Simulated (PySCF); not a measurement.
# Computed properties of C3H7BO2, SMILES COB1CCO1

C₃H₇BO₂, SMILES O1B(OC)CC1. Coordinates come from a B3LYP-D3(BJ)/def2-SVP optimisation. This is a generated structure with no PubChem entry under its InChIKey; it may be hypothetical. The values are those of a single conformer. All values are computed for the isolated molecule unless a solvent is named; none is compared with measurement here.

**Structure.** All 33 harmonic modes at B3LYP-D3(BJ)/def2-SVP (PySCF) are real, so it is a minimum. With heavy atoms numbered as in [CH3:1][O:2][B:3]1[CH2:4][CH2:5][O:6]1, the shortest bond between them is O2–B3 at 1.344 Å and the longest B3–C4 at 1.596 Å.

**Vibrations.** The strongest infrared lines (harmonic, unscaled, degenerate partners summed) lie at 1575 cm⁻¹ (472 km/mol, B 50 %, H 25 %, O 21 %), 1446 cm⁻¹ (251 km/mol, H 71 %, B 13 %, C 12 %), 1079 cm⁻¹ (85 km/mol, C 35 %, H 28 %, O 21 %, B 16 %). The softest mode is at 78 cm⁻¹ and the zero-point energy is 66.5 kcal/mol.

**Electronic structure.** M06-2X/def2-TZVP (PySCF) places the frontier levels at -9.70 and 1.42 eV, a gap of 11.12 eV, and gives a dipole moment of 2.80 D and a mean polarisability of 53.7 bohr³. PBE/def2-TZVP (PySCF) at the same geometry gives -6.63 and 0.22 eV, so its gap is 4.27 eV narrower. An orbital gap is neither the optical nor the fundamental gap.

**Excitations.** TDA-CAM-B3LYP/def2-SVPD (PySCF) has S1 at 7.72 eV (161 nm, f = 0.001, dark); the most intense of the 10 singlets computed lies at 8.73 eV (f = 0.11). T1 (TDA) is at 7.30 eV, 0.42 eV under S1. TDA-PBE/def2-SVPD (PySCF) puts S1 at 6.51 eV. No vertical singlet excitation falls in the visible range (under 3.1 eV).

**NMR.** GIAO shifts at B3LYP/pcSseg-1 (PySCF) (non-relativistic, atoms alike by connectivity averaged): ¹³C from 15.5 to 69.9 ppm against TMS; ¹H from 1.8 to 4.5 ppm against TMS; ¹¹B at 19.9 ppm against BF3.
